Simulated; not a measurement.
HNa, charge +1, doublet, geometry from GFN2-xTB (such geometries of metal compounds can be far from the true shape) (a state made from the parent by changing its charge; the spin is typed, not shown lowest); the program with PBE0/6-31G*.

Here is a job for the program.
Input for the program:
```yaml
crystal:
  periodic: [false, false, false]
  atoms:
    - {symbol: Na, position_ang: [-0.00000000, -0.00000000, -0.20220570]}
    - {symbol: H, position_ang: [0.00000000, 0.00000000, 2.22426270]}
basis:
  gaussian:
    orbitals: 6-31G*
hamiltonian:
  xc: pbe0
total_charge: 1
magnetization: {spin_polarized: true, initial_magnetization: 1}
scf: {lower_state_search: light}
```

It wrote (shortened):

```
Functional definition: PBE0
191 factors; integrals over basis functions are off by at most 5.6e-4 eV
mean field evaluation 1: about -4421.0522 eV, gradient 1.9e0 eV
mean field evaluation 2: about -4421.0959 eV, gradient 1.4e-1 eV
mean field evaluation 4: about -4421.0962 eV, gradient 1.4e-1 eV
mean field evaluation 8: about -4421.0966 eV, gradient 5.5e-5 eV
mean field -4421.09655347 eV, -162.4723016132 hartree, gradient 5.5e-5 eV, S^2 0.750001; 0 other end points of the search recorded, 0 dependent functions left out
reference -4421.09658415 eV, -162.4723027407 hartree; 6, 5 occupied and 15, 16 virtual orbitals, 191 factors
Total energy: -4421.09658415 eV, -162.4723027407 hartree
```
